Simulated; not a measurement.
Species: C₃H₄O₂, SMILES `O=C/C=C/O` (charge 0, multiplicity 1).

Q: Give a relaxed geometry from B3LYP-D3(BJ)/def2-TZVP run with an electronic-structure code.

A: This is not unique; one that fits is the end point of this relaxation (other conformers can exist; outside a Z-matrix the atoms follow the SMILES, hydrogens last).
Bond lengths (Å): O1–C2 1.214, C2–C3 1.461, C2–H6 1.109, C3–C4 1.342, C3–H7 1.085, C4–O5 1.340, C4–H8 1.083, O5–H9 0.967. Bond angles (°): O1–C2–C3 125.5, O1–C2–H6 120.1, C3–C2–H6 114.5, C2–C3–C4 120.8, C2–C3–H7 118.0, C4–C3–H7 121.2, C3–C4–O5 126.8, C3–C4–H8 121.0, O5–C4–H8 112.1, C4–O5–H9 110.4.
